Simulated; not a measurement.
# Convergence study of the plane-wave cutoff for BaTe2 (I4, 6 atoms in the cell)

```xyz
6
Lattice="-3.6220 3.6220 4.5280 3.6220 -3.6220 4.5280 3.6220 3.6220 -4.5280" Properties=species:S:1:pos:R:3 pbc="T T T"
Ba     0.0000     0.0000     6.8420
Ba     0.0000     0.0000     2.2640
Te     2.6364    -0.9856     4.5280
Te     0.9856     4.6076     0.0000
Te     0.9856     2.6364     4.5280
Te     2.6364     0.9856     0.0000
```

Method: PBEsol, default PAW files made with PBE (plane waves).

Base settings: basis.ecutwfc = 420 eV; kpoints.mp_grid.grid = 3 3 3; hamiltonian.xc = pbesol; hamiltonian.pseudopotentials = {kind: paw} (the program's default PAW files); scf.occupations.method = fermi_dirac; scf.occupations.width = 0.02 eV.

The second cell is the first with its lattice scaled by 0.98.

The mesh stays at the base's, so the ladder's end is converged at best in this setting alone.

The first pressure column holds the program's estimate of the finite-basis (Pulay) stress, which hides part of the cutoff error; the other is without it.

Only quantities that move along the ladder and can be compared are tabulated.

The count of work is k-points × plane waves × bands × iterations; it is no time. 

The starting cell comes from a database of computed structures (which also holds hypothetical and non-ambient phases and stackings), without a prior relaxation at this level. Its lattice was rescaled by up to half a per cent. One atom was moved a little off its site on purpose.

| basis.ecutwfc | free energy less the last step's (meV/atom) | energy of the compressed cell less the first (meV/atom) | pressure (GPa) | pressure without the Pulay estimate (GPa) | largest difference of a force vector from the last step's (eV/Å) | count of work / last |
|---|---|---|---|---|---|---|
| 145 eV | 42071.28 | -395.78 | -9.21 | -593.91 | 0.437 | 0.054 |
| 170 eV | 16666.74 | -283.90 | -2.15 | -293.12 | 0.123 | 0.069 |
| 190 eV | 7601.80 | -14.28 | -2.55 | -157.10 | 0.343 | 0.081 |
| 210 eV | 3373.16 | -27.83 | -1.67 | -81.45 | 0.263 | 0.094 |
| 230 eV | 1447.19 | -27.02 | -1.86 | -41.19 | 0.078 | 0.11 |
| 250 eV | 590.38 | -12.20 | -1.74 | -20.28 | 0.021 | 0.12 |
| 295 eV | 58.29 | -9.72 | -1.66 | -4.26 | 0.005 | 0.16 |
| 335 eV | 5.33 | -9.90 | -1.66 | -1.94 | 0.001 | 0.19 |
| 380 eV | 1.28 | -10.08 | -1.66 | -1.67 | 0.001 | 0.23 |
| 420 eV | 0.77 | -10.10 | -1.66 | -1.68 | 0.001 | 0.27 |
| 460 eV | 0.34 | -10.10 | -1.66 | -1.67 | 0.000 | 0.31 |
| 505 eV | 0.17 | -10.11 | -1.66 | -1.66 | 0.000 | 0.36 |
| 565 eV | 0.12 | -10.11 | -1.66 | -1.66 | 0.000 | 0.42 |
| 630 eV | 0.06 | -10.11 | -1.66 | -1.66 | 0.000 | 0.49 |
| 735 eV | 0.03 | -10.11 | -1.66 | -1.66 | 0.000 | 0.62 |
| 840 eV | 0.02 | -10.11 | -1.66 | -1.66 | 0.000 | 0.76 |
| 1010 eV | 0.00 | -10.12 | -1.66 | -1.66 | 0.000 | 1.0 |

Coarsest basis.ecutwfc that holds the pressure without the Pulay estimate within 0.5 GPa of the last step, with all finer ones: 335 eV, at 0.19 of the last step's count of work; the step before is off by 2.6 GPa.

Coarsest basis.ecutwfc that holds the free energy within 0.5 meV/atom of the last step, with all finer ones: 460 eV, at 0.31 of the last step's count of work; the step before is off by 0.77 meV/atom.

Coarsest basis.ecutwfc that holds the forces within 0.01 eV/Å of the last step, with all finer ones: 295 eV, at 0.16 of the last step's count of work; the step before is off by 0.021 eV/Å.

The energy difference between the two cells stays within 1 meV/atom of the last step's from 295 eV on, the total only from 420 eV on: much of the error is common to both cells and cancels.

At the lowest cutoff the pressure without the Pulay estimate lies 592 GPa under the last step's, the usual sign of Pulay stress in an incomplete plane-wave basis.

Keys are those of the program.
